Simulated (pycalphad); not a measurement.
CALPHAD calculation (pycalphad, COST 507 light-alloy database (1999)), 1 atm. No gas phase is included, though pure Mg would boil below 1400 K. The database dates from 1999; later assessments differ in places, in temperatures and in the compounds included. Phase fractions are per mole of atoms.

Problem. Give the equilibrium state of Mg-80.24Cr (wt.%) at 1400 K.

Solution. 
```
T = 1400.00 K, P = 101325 Pa, N = 1 mol of atoms
G = -67881 J/mol, H = 36592 J/mol, S = 74.62 J/(mol K)  (SER reference)
chemical potentials (J/mol): Mg -79948, Cr -61525
phase             fraction      x(Mg)      x(Cr)
BCC_A2              0.6549   4.46e-05     1.0000
LIQUID              0.3451     0.9996   0.000426
```

Problem. Give the equilibrium state of Mg-80.24Cr (wt.%) at 550 K.

Solution. 
```
T = 550.00 K, P = 101325 Pa, N = 1 mol of atoms
G = -16811 J/mol, H = 6460 J/mol, S = 42.31 J/(mol K)  (SER reference)
chemical potentials (J/mol): Mg -20161, Cr -15046
phase             fraction      x(Mg)      x(Cr)
BCC_A2              0.6550   4.33e-05     1.0000
HCP_A3              0.3450     1.0000   2.51e-05
```

BCC_A2 is bcc; HCP_A3 is hcp.
